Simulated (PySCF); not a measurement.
Gas-phase reaction: GeI2 + 2 F ⇌ GeF2 + I2

Energies from PySCF (xtb for GFN2), thermal terms from the rigid-rotor harmonic-oscillator model, ideal gas at 1 bar. † marks an energy on the PBE0/def2-TZVP geometry and frequencies; other levels use their own. MP2 and CCSD(T) freeze the core. Open shells (unrestricted): F (multiplicity 2); the rest are closed-shell singlets. GFN2 has no spin-polarisation term. Spin-orbit splitting is ignored; it lowers the true energy and changes the entropy of F. I: scalar-relativistic def2 core potential, no spin-orbit coupling. Ge: all electrons, no relativistic terms. MP2 isn't extrapolated to the basis-set limit. CCSD(T) isn't extrapolated to the basis-set limit.

MP2/def2-TZVPP† gives ΔH°(298 K) = -689 kJ.

What do LDA/def2-TZVP†, GFN2-xTB, CCSD(T)/def2-SVP† give?

LDA/def2-TZVP†: -814 kJ; GFN2-xTB: -676 kJ; CCSD(T)/def2-SVP†: -596 kJ. For scale, ΔH°(298 K) is -689 kJ at this level, -675 kJ at ωB97M-V/def2-TZVP†, and runs from -814 to -413 kJ over the 18 levels computed.
